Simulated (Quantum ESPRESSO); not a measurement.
## Worked example: self-consistent single point of CoSi₂ (I4mm, 3 atoms in the cell) in Quantum ESPRESSO

Level of theory: PBEsol, PSlibrary PAW (PBE) pseudopotentials (plane waves; Quantum ESPRESSO 7.5).

Input:

```fortran
&CONTROL
  calculation = 'scf'
  outdir = './tmp/'
  pseudo_dir = './'
  tprnfor = .true.
  tstress = .true.
/
&SYSTEM
  ibrav = 0
  nat = 3
  ntyp = 2
  ecutwfc = 50
  ecutrho = 300
  occupations = 'smearing'
  smearing = 'fd'
  degauss = 0.0073499
  input_dft = 'pbesol'
/
&ELECTRONS
  conv_thr = 1.0d-10
  mixing_beta = 0.7
/
ATOMIC_SPECIES
Co    58.9332  Co.pbe-n-kjpaw_psl.1.0.0.UPF
Si    28.0850  Si.pbe-n-kjpaw_psl.1.0.0.UPF
CELL_PARAMETERS {angstrom}
   0.0000000000     2.6719600000     2.6719600000
   2.6719600000     0.0000000000     2.6719600000
   2.6719600000     2.6719600000     0.0000000000
ATOMIC_POSITIONS {crystal}
Co    0.0093560000    0.0093560000   -0.0093560000
Si    0.2500000000    0.2500000000    0.2500000000
Si    0.7500000000    0.7500000000    0.7500000000
K_POINTS {automatic}
7 7 7  0 0 0
```

The program printed (abridged):

```
     file Co.pbe-n-kjpaw_psl.1.0.0.UPF: wavefunction(s)  4S 3D renormalized
     file Si.pbe-n-kjpaw_psl.1.0.0.UPF: wavefunction(s)  3S 3P renormalized

     Message from routine setup:
     using ibrav=0 with symmetry is DISCOURAGED, use correct ibrav instead
     G-vector sticks info
     --------------------
     sticks:   dense  smooth     PW     G-vecs:    dense   smooth      PW
     Sum        1045     703    211                22419    12339    2085

     bravais-lattice index     =            0
     lattice parameter (alat)  =       7.1407  a.u.
     unit-cell volume          =     257.4640 (a.u.)^3
     number of atoms/cell      =            3
     number of atomic types    =            2
     number of electrons       =        17.00
     number of Kohn-Sham states=           13
     kinetic-energy cutoff     =      50.0000  Ry
     charge density cutoff     =     300.0000  Ry
     scf convergence threshold =      1.0E-10
     mixing beta               =       0.7000
     number of iterations used =            8  plain     mixing
     Exchange-correlation= PBESOL
                           (   1   4  10   8   0   0   0)

     crystal axes: (cart. coord. in units of alat)
               a(1) = (   0.000000   0.707107   0.707107 )
               a(2) = (   0.707107   0.000000   0.707107 )
               a(3) = (   0.707107   0.707107   0.000000 )

     reciprocal axes: (cart. coord. in units 2 pi/alat)
               b(1) = ( -0.707107  0.707107  0.707107 )
               b(2) = (  0.707107 -0.707107  0.707107 )
               b(3) = (  0.707107  0.707107 -0.707107 )

     ./Co.pbe-n-kjpaw_psl.1.0.0.UPF
     Pseudo is Projector augmented-wave + core cor, Zval =  9.0
     Shape of augmentation charge: PSQ
     Using radial grid of 1193 points,  6 beta functions with:
     Q(r) pseudized with 0 coefficients

     ./Si.pbe-n-kjpaw_psl.1.0.0.UPF
     Pseudo is Projector augmented-wave + core cor, Zval =  4.0
     Shape of augmentation charge: PSQ
     Using radial grid of 1141 points,  6 beta functions with:
     Q(r) pseudized with 0 coefficients

     atomic species   valence    mass     pseudopotential
     Co                9.00    58.93320     Co( 1.00)
     Si                4.00    28.08500     Si( 1.00)

      8 Sym. Ops. (no inversion) found

   Cartesian axes

     site n.     atom                  positions (alat units)
         1        Co     tau(   1) = (   0.0000000   0.0000000   0.0132314  )
         2        Si     tau(   2) = (   0.3535534   0.3535534   0.3535534  )
         3        Si     tau(   3) = (   1.0606602   1.0606602   1.0606602  )

     number of k points=    40  Fermi-Dirac smearing, width (Ry)=  0.0073
                       cart. coord. in units 2pi/alat
        k(    1) = (   0.0000000   0.0000000   0.0000000), wk =   0.0058309
        k(    2) = (   0.1010153   0.1010153  -0.1010153), wk =   0.0466472
        k(    3) = (   0.2020305   0.2020305  -0.2020305), wk =   0.0466472
   [... 37 lines left out ...]

     Dense  grid:    22419 G-vectors     FFT dimensions: (  40,  40,  40)

     Smooth grid:    12339 G-vectors     FFT dimensions: (  36,  36,  36)

     Initial potential from superposition of free atoms

     starting charge      16.9986, renormalised to      17.0000

     Self-consistent Calculation

     iteration #  1     ecut=    50.00 Ry     beta= 0.70
     Davidson diagonalization with overlap
     ethr =  1.00E-02,  avg # of iterations =  3.8

     total energy              =    -250.68004995 Ry
     estimated scf accuracy    <       0.60480451 Ry

     iteration #  2     ecut=    50.00 Ry     beta= 0.70
     Davidson diagonalization with overlap
     ethr =  3.56E-03,  avg # of iterations =  4.5

     total energy              =    -249.59790467 Ry
     estimated scf accuracy    <      15.78476740 Ry

     iteration #  3     ecut=    50.00 Ry     beta= 0.70
     Davidson diagonalization with overlap
     ethr =  3.56E-03,  avg # of iterations =  3.3

     total energy              =    -251.09018990 Ry
     estimated scf accuracy    <       0.00699246 Ry

   [... 8 blocks of this kind left out ...]

     iteration # 12     ecut=    50.00 Ry     beta= 0.70
     Davidson diagonalization with overlap
     ethr =  3.42E-11,  avg # of iterations =  2.1

     total energy              =    -251.09787399 Ry
     estimated scf accuracy    <          5.4E-10 Ry

     iteration # 13     ecut=    50.00 Ry     beta= 0.70
     Davidson diagonalization with overlap
     ethr =  3.20E-12,  avg # of iterations =  2.1

     End of self-consistent calculation

          k = 0.0000 0.0000 0.0000 (  1471 PWs)   bands (ev):

    -1.6681   7.3963   7.4024   7.4024   9.5925   9.5951  12.3758  14.8360
    14.8360  14.9307  15.0164  15.0897  15.0897

          k = 0.1010 0.1010-0.1010 (  1522 PWs)   bands (ev):

    -1.3579   6.6838   7.5055   7.5086   9.5086   9.5117  12.0060  13.2571
    13.6823  13.7127  15.9857  15.9876  16.7071

   [... 38 blocks of this kind left out ...]

     the Fermi energy is    11.5294 ev

!    total energy              =    -251.09787399 Ry
     estimated scf accuracy    <          2.1E-11 Ry
     smearing contrib. (-TS)   =      -0.00253019 Ry
     internal energy E=F+TS    =    -251.09534380 Ry

     The total energy is F=E-TS. E is the sum of the following terms:
     one-electron contribution =      -8.61715539 Ry
     hartree contribution      =      22.13173002 Ry
     xc contribution           =     -44.77733959 Ry
     ewald contribution        =     -66.18123119 Ry
     one-center paw contrib.   =    -153.65134765 Ry

     convergence has been achieved in  13 iterations

     Forces acting on atoms (cartesian axes, Ry/au):

     atom    1 type  1   force =     0.00000000    0.00000000   -0.02344139
     atom    2 type  2   force =     0.00000000   -0.00000000    0.01172069
     atom    3 type  2   force =     0.00000000   -0.00000000    0.01172069

     Total force =     0.028710     Total SCF correction =     0.000000

          total   stress  (Ry/bohr**3)                   (kbar)     P=      -31.48
  -0.00021153   0.00000000   0.00000000          -31.12        0.00        0.00
   0.00000000  -0.00021153   0.00000000            0.00      -31.12        0.00
   0.00000000   0.00000000  -0.00021883            0.00        0.00      -32.19

   JOB DONE.
```

The run converged in 13 iterations.

The starting cell has typed, rounded lattice constants, without a prior relaxation at this level. Its lattice was rescaled by up to half a per cent. One atom was moved a little off its site on purpose. Spin polarisation is off. With a pressure of about -3 GPa the cell is away from its equilibrium volume at this level.

Cost on one core of a shared machine: roughly 50 s.
